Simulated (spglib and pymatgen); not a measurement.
**Ti2MnO4 in Fd-3m**

```cif
data_Mn8O32Ti16
_chemical_formula_sum 'Ti16 Mn8 O32'
_space_group_name_H-M_alt 'Fd-3m :1'
_space_group_IT_number 227
_space_group_name_Hall 'F 4d 2 3 -1d'
_cell_length_a 8.65602
_cell_length_b 8.65602
_cell_length_c 8.65602
_cell_angle_alpha 90.000
_cell_angle_beta 90.000
_cell_angle_gamma 90.000
loop_
_atom_site_label
_atom_site_type_symbol
_atom_site_symmetry_multiplicity
_atom_site_Wyckoff_symbol
_atom_site_fract_x
_atom_site_fract_y
_atom_site_fract_z
_atom_site_occupancy
Ti1 Ti 16 d 0.62500 0.62500 0.62500 1
Mn1 Mn 8 a 0.00000 0.00000 0.00000 1
O1 O 32 e 0.38633 0.38633 0.38633 1
```

**Question.** Decompose the zone-centre vibrations into irreducible representations and say which are IR or Raman active.

**Answer.** Point group m-3m, 14 atoms in the primitive cell, 42 modes. Γ = A1g + Eg + T1g + 3T2g + 2A2u + 2Eu + 5T1u + 2T2u. Acoustic: T1u. IR active: 4T1u. Raman active: A1g + Eg + 3T2g. Silent: T1g + 2A2u + 2Eu + 2T2u. (Labels as in phonopy's character tables, standard setting.)

The structure is the DFT-relaxed one (GGA, GGA+U or r2SCAN) of Materials Project entry mp-561097. Analysis: spglib and pymatgen, 0.01 Å.
